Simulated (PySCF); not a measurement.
Gas-phase reaction: 4 Ga(CH₃)₃.NH₃ = GaH₃.NH₃ + 3 Ga(CH₃)₂NH₂ + 3 C₂H₆

Energies from PySCF, thermal terms from the rigid-rotor harmonic-oscillator model, ideal gas at 1 bar. † marks an energy on the PBE0/def2-TZVP geometry and frequencies; other levels use their own. MP2 freezes the core. 6-31G* has spherical d functions here. All species are closed-shell singlets. B3LYP is the form with VWN-RPA correlation. Ga: all electrons, no relativistic terms. Adducts (Ga(CH₃)₃.NH₃, GaH₃.NH₃) have no counterpoise correction, and HF, PBE, BLYP, B3LYP and PBE0 lack dispersion. Methyl groups turn as free rotors in Ga(CH₃)₂NH₂. GaH₃.NH₃, Ga(CH₃)₂NH₂: computed as isolated molecules; such fragments, hydroxides, amides, oligomers or adducts are transient or little studied in the gas. MP2 isn't extrapolated to the basis-set limit; its ΔH°(298 K) is 104.5 kJ in def2-SVP and 145.2 kJ in def2-TZVPP. The harmonic model lacks anharmonicity and excited electronic states, which grow with temperature; levels with a mode under 35 cm⁻¹ are left out. Internal rotation in C₂H₆ is treated as a harmonic vibration of one conformer, which makes the entropy rough. Soft modes under 120 cm⁻¹ make the harmonic entropy rough for Ga(CH₃)₃.NH₃, GaH₃.NH₃.

| level | ΔE electronic, kJ | ΔH°(298 K), kJ | ΔS°(298 K), J/K | ΔG°(1000 K), kJ |
|---|---|---|---|---|
| B3LYP/6-31G* | 53 | 19 | 332 | -269 |
| B3LYP/def2-TZVP† | 52 | 21 | 337 | -272 |
| BLYP/def2-TZVP† | 28 | -3 | 337 | -295 |
| HF/6-31G* | 30 | -4 | 340 | -301 |
| HF/def2-TZVP† | 18 | -13 | 337 | -305 |
| M06-2X/def2-TZVP† | 146 | 115 | 337 | -178 |
| MP2/def2-SVP† | 136 | 104 | 337 | -188 |
| PBE0/def2-TZVP | 104 | 73 | 337 | -219 |
| LDA/def2-TZVP† | 167 | 136 | 337 | -156 |
| ωB97M-V/def2-TZVP† | 137 | 106 | 337 | -186 |
| ωB97X-V/def2-TZVP† | 122 | 90 | 337 | -202 |
ΔH° is lowest at HF/def2-TZVP† and highest at LDA/def2-TZVP†. No reference value is set beside these.
